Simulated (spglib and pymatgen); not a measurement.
Total pair distribution g(r) of the ideal crystal, all pairs weighted alike, broadened by a Gaussian of σ = 0.08 Å:

```
r (Å) | g(r)
      0.7 |  0.00
      0.8 | # 0.09
      0.9 | ########## 1.18
      1.0 | ############################## 3.41
      1.1 | ################### 2.11
      1.2 | ## 0.28
      1.3 |  0.01
      1.4 |  0.00
      1.5 |  0.00
      1.6 |  0.00
      1.7 |  0.00
      1.8 |  0.00
      1.9 |  0.00
      2.0 |  0.00
      2.1 |  0.01
      2.2 | # 0.16
      2.3 | ###### 0.63
      2.4 | ####### 0.84
      2.5 | ################ 1.85
      2.6 | ####################### 2.67
      2.7 | ############### 1.75
      2.8 | ############ 1.33
      2.9 | ############ 1.41
      3.0 | ########## 1.17
      3.1 | ######### 0.99
      3.2 | ########### 1.26
      3.3 | ######### 1.02
      3.4 | #### 0.49
      3.5 | ## 0.20
      3.6 | ### 0.36
      3.7 | ########## 1.14
      3.8 | ############# 1.47
      3.9 | ################ 1.80
      4.0 | ################## 2.09
      4.1 | ########## 1.14
      4.2 | ##### 0.62
      4.3 | ##### 0.60
      4.4 | ## 0.24
      4.5 | ### 0.31
      4.6 | ####### 0.78
      4.7 | ########### 1.21
      4.8 | ########### 1.21
      4.9 | ########### 1.25
      5.0 | ############ 1.38
      5.1 | ########### 1.27
      5.2 | ####### 0.81
      5.3 | ##### 0.61
      5.4 | ####### 0.76
      5.5 | ########## 1.09
      5.6 | ######### 1.08
      5.7 | ###### 0.63
      5.8 | #### 0.51
      5.9 | ####### 0.80
      6.0 | ########## 1.14
```

Question: Which structure gives this pair distribution?
(A) Sr3BiN, Pm-3m (No. 221), a = b = c = 5.2349 Å, α = β = γ = 90.00°
(B) SrHfN2, R-3m, hexagonal axes (No. 166), a = b = 3.3567 Å, c = 17.7661 Å, α = β = 90.00°, γ = 120.00°
(C) Sr2HN, R-3m, hexagonal axes (No. 166), a = b = 3.8135 Å, c = 18.9068 Å, α = β = 90.00°, γ = 120.00°
(D) SrHN, Pnma (No. 62), a = 7.5422 Å, b = 3.9527 Å, c = 5.5996 Å, α = β = γ = 90.00°

Answer: D, SrHN, Pnma (No. 62), a = 7.5422 Å, b = 3.9527 Å, c = 5.5996 Å, α = β = γ = 90.00°

Other candidates: Sr2HN, DFT-relaxed, Materials Project mp-690794; Sr3BiN, DFT-relaxed, Materials Project mp-570008; SrHfN2, DFT-relaxed, Materials Project mp-9383.

Structure: Materials Project mp-1187172, relaxed with DFT. Analysis: spglib and pymatgen, 0.01 Å.
